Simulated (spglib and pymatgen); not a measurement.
Space group C2/m (No. 12); a = 11.653 Å, b = 4.109 Å, c = 5.073 Å, α = γ = 90.00°, β = 109.86°

```
atom  site  symmetry       x       y       z
----  ----  --------  ------  ------  ------
In      4i         m  0.3882  0.5000  0.0468
Se      4i         m  0.3391  0.0000  0.3310
```

Question: Expand the sites to the full conventional cell.

Answer: 8 atoms, in fractional coordinates:

```csv
atom,x,y,z
In,0.1118,0.0000,0.9532
In,0.3882,0.5000,0.0468
In,0.6118,0.5000,0.9532
In,0.8882,0.0000,0.0468
Se,0.1609,0.5000,0.6690
Se,0.3391,0.0000,0.3310
Se,0.6609,0.0000,0.6690
Se,0.8391,0.5000,0.3310
```

The structure is the DFT-relaxed one (GGA, GGA+U or r2SCAN) of Materials Project entry mp-21405. Worked out with spglib and pymatgen to 0.01 Å.
